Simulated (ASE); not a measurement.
SiC (zinc blende; 3C polytype), cell Si32C32, started from the crystal [in the run: it stayed crystalline; mean temperature 2191 K (target 2250 K)]; MD at a mean temperature of 2191 K and a mean pressure of -0.1 GPa, 1.5 ps sampled (in preparation the cell's shape was held).

### Question
Predict the density; volume per atom; Si-C-Si angle; coordination of C (bonds up to C-Si 2.74 Å); first peak of g(C-C) from the machine-learned potential CHGNet 0.3.0 run with ASE.

### Answer

The density comes out as 3.10 g/cm³. The volume per atom is 10.7 Å³, the Si-C-Si angle is mean 109°, spread 8°, most frequent near 110° and the coordination of C (bonds up to C-Si 2.74 Å) comes out as 4.00 (4-fold 100 %). The first peak of g(C-C) is 3.11 Å, height 5.0.
